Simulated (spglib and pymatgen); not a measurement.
**TiPd$_{3}$ in P6₃/mmc**

Space group P6₃/mmc (No. 194); a = b = 5.514 Å, c = 8.990 Å, α = β = 90.00°, γ = 120.00°

```json
[
 {"atom": "Ti", "site": "2a", "symmetry": "-3m.", "x": "0.0000", "y": "0.0000", "z": "0.0000"},
 {"atom": "Ti", "site": "2c", "symmetry": "-6m2", "x": "0.3333", "y": "0.6667", "z": "0.2500"},
 {"atom": "Pd", "site": "6g", "symmetry": ".2/m.", "x": "0.5000", "y": "0.5000", "z": "0.5000"},
 {"atom": "Pd", "site": "6h", "symmetry": "mm2", "x": "0.3330", "y": "0.1665", "z": "0.2500"}
]
```

Expand the sites to the full conventional cell.

16 atoms, in fractional coordinates:

| atom | x | y | z |
|---|---|---|---|
| Ti | 0.0000 | 0.0000 | 0.0000 |
| Ti | 0.0000 | 0.0000 | 0.5000 |
| Ti | 0.3333 | 0.6667 | 0.2500 |
| Ti | 0.6667 | 0.3333 | 0.7500 |
| Pd | 0.0000 | 0.5000 | 0.0000 |
| Pd | 0.0000 | 0.5000 | 0.5000 |
| Pd | 0.5000 | 0.0000 | 0.0000 |
| Pd | 0.5000 | 0.0000 | 0.5000 |
| Pd | 0.5000 | 0.5000 | 0.0000 |
| Pd | 0.5000 | 0.5000 | 0.5000 |
| Pd | 0.1665 | 0.3330 | 0.7500 |
| Pd | 0.1665 | 0.8335 | 0.7500 |
| Pd | 0.3330 | 0.1665 | 0.2500 |
| Pd | 0.6670 | 0.8335 | 0.7500 |
| Pd | 0.8335 | 0.1665 | 0.2500 |
| Pd | 0.8335 | 0.6670 | 0.2500 |

Structure: Materials Project mp-1105911, relaxed with DFT. Analysis: spglib and pymatgen, 0.01 Å.
